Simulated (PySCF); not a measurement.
Be(SeH)(OSiH3) (BeH4OSeSi), SMILES [SeH][Be][O][SiH3]. Heavy atoms are numbered as in [Be:1]([SeH:2])[O:4][SiH3:5]. Hydrogens are named by the atom that carries them.

The structure is a stationary point at PBE0-D3(BJ)/def2-SVP. The structure was generated by enumeration; whether it is a known compound was not checked. Other conformers were not sampled.

Level of theory: PBE/pcSseg-1 (PySCF).

GIAO shieldings, no solvent; atoms alike by connectivity are averaged. δ = σ(ref) − σ: ⁷⁷Se against Me2Se (σ = 1634.8 ppm); ¹H against TMS (σ = 31.49 ppm); ¹⁷O against H2O (σ = 334.3 ppm); ²⁹Si against TMS (σ = 335.4 ppm), references at their B3LYP-D3(BJ)/def2-TZVP geometries, non-relativistic.

Estimate the chemical shifts. (An estimate is asked for; the answer gives what the named calculation found.)


| nucleus | atoms | count | δ (ppm) |
|---|---|---|---|
| ⁷⁷Se | Se2 (SeH) | 1 | -719.7 |
| ¹H | H on Si5 | 3 | 5.61 |
| ¹H | H on Se2 | 1 | -0.23 |
| ¹⁷O | O4 | 1 | 61.5 |
| ²⁹Si | Si5 (SiH3) | 1 | -39.5 |
